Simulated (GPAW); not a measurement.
# Band edges of 8 hydrogen- and halogen-covered honeycomb monolayers below the vacuum level

Where do the band edges of these layers lie against the vacuum, how would they line up in contact, and how far do functional and basis move them?

Set-up. GPAW 26.7.0 with PAW setups. Cells and atoms relaxed with plane waves and PBE; single points at that geometry with a dipole layer: plane waves (PBE, LDA) and dzp orbitals (PBE). IE and EA are the highest filled and lowest empty Kohn-Sham levels on the mesh below the vacuum level of the upper face; the step is the upper less the lower vacuum level.

What came out:

| layer | a (Å) | IE | EA | IE LDA | EA LDA | IE dzp | step |
| --- | --- | --- | --- | --- | --- | --- | --- |
| H-BN-H chair | 2.560 | 8.11 | 5.38 | 8.29 | 5.48 | 8.22 | +4.45 |
| H-GaN-H chair | 3.210 | 7.41 | 4.44 | 7.52 | 4.52 | 7.37 | +3.25 |
| H-SiC-H chair | 3.129 | 6.26 | 2.47 | 6.40 | 2.52 | 6.18 | +1.75 |
| H-GaAs-H chair | 4.099 | 6.04 | 4.39 | 6.14 | 4.64 | 6.00 | +1.29 |
| H-GaAs-Cl chair | 4.126 | 5.60 | 4.40 | 5.67 | 4.65 | 5.48 | −0.60 |
| H-GeGe-H chair | 4.075 | 4.97 | 3.94 | 5.11 | 4.22 | 4.86 | 0.00 |
| H-SiSi-Cl chair | 3.917 | 4.95 | 3.12 | 5.04 | 3.32 | 4.83 | −1.16 |
| H-CC-Cl chair | 2.759 | 1.43 | 0.95 | 1.60 | 1.09 | 1.26 | −2.09 |

**Answer.** The ionisation energy runs from 8.11 eV (H-BN-H chair) to 1.43 eV (H-CC-Cl chair), and the gap on the mesh, IE − EA, from 0.48 eV (H-CC-Cl chair) to 3.79 eV (H-SiC-H chair). LDA changes IE by +0.07 to +0.18 eV and the gap by −0.18 to +0.09 eV; the orbital basis changes IE by −0.17 to +0.11 eV. H-BN-H chair, H-GaN-H chair, H-SiC-H chair, H-GaAs-H chair, H-GaAs-Cl chair, H-SiSi-Cl chair and H-CC-Cl chair have unlike faces, so from the lower face the PBE values of IE and EA equal the listed ones less the step.

**Limits.** Energies are in eV, PBE unless marked. Semilocal gaps are too small, edges off the mesh are missed, and spin-orbit coupling is left out; stability of the layers wasn't tested. Anderson's rule ignores the charge that moves at a real contact. Layers with unlike faces were relaxed with their cell in a fully periodic cell without the dipole layer, so their atoms felt a small spurious field.

Wall times in the study that this comes from, which may hold more runs than are used here (GPAW, 4 atoms), on shared hosts:

| run | level | formula | k-mesh | cutoff | basis | hardware | runs | wall time |
| --- | --- | --- | --- | --- | --- | --- | --- | --- |
| relaxation | PBE | BH2N; GaAsHCl | 9×9 to 12×12 | 600 eV | – | 1 thread of Arm Neoverse V1 | 2 | 46 s to 7.4 min each |
| whole script | PBE | BH2N; GaAsHCl | 9×9 to 12×12 | various | various | 1 thread of Arm Neoverse V1 | 4 | 9.3 to 35 s each |
| whole script | LDA | BH2N; GaAsHCl | 9×9 to 12×12 | 500 eV | – | 1 thread of Arm Neoverse V1 | 2 | 9.1 to 34 s each |
| relaxation | PBE | various | 9×9 to 12×12 | 600 eV | – | 1 thread of Arm Neoverse V2 | 5 | 74 s to 5.1 min each |
| whole script | PBE | various | 9×9 to 12×12 | various | various | 1 thread of Arm Neoverse V2 | 10 | 12 to 36 s each |
| whole script | LDA | various | 9×9 to 12×12 | 500 eV | – | 1 thread of Arm Neoverse V2 | 5 | 11 to 24 s each |
| relaxation | PBE | HC2Cl | 12×12 | 600 eV | – | 1 thread of Arm Neoverse N1 | 1 | 4.2 min |
| whole script | PBE | HC2Cl | 12×12 | various | various | 1 thread of Arm Neoverse N1 | 2 | 29 to 41 s each |
| whole script | LDA | HC2Cl | 12×12 | 500 eV | – | 1 thread of Arm Neoverse N1 | 1 | 28 s |
